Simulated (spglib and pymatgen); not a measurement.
Space group Pm-3m (No. 221); a = b = c = 3.819 Å, α = β = γ = 90.00°

```
atom  site  symmetry       x       y       z
----  ----  --------  ------  ------  ------
Cr      3c    4/mm.m  0.0000  0.5000  0.5000
Rh      1a      m-3m  0.0000  0.0000  0.0000
N       1b      m-3m  0.5000  0.5000  0.5000
```

All N atoms are moved by 0.15 Å along [111], the rest is kept.

**Question.** What space group results, and how do the sites split?

**Answer.** Trigonal, point group 3m (order 6, from 48), Pearson symbol hR5. Geometry alone; nothing is said of energy. Sites in one of the equivalent settings:

Space group R3m, hexagonal axes (No. 160); a = b = 5.4014 Å, c = 6.6154 Å, α = β = 90.00°, γ = 120.00°

```csv
atom,site,symmetry,x,y,z
Cr,9b,.m,0.0000,0.5000,0.0000
Rh,3a,3m,0.0000,0.0000,0.0000
N,3a,3m,0.0000,0.0000,0.5227
```

The structure is the DFT-relaxed one (GGA, GGA+U or r2SCAN) of Materials Project entry mp-21244. (spglib and pymatgen; tolerance 0.01 Å.)
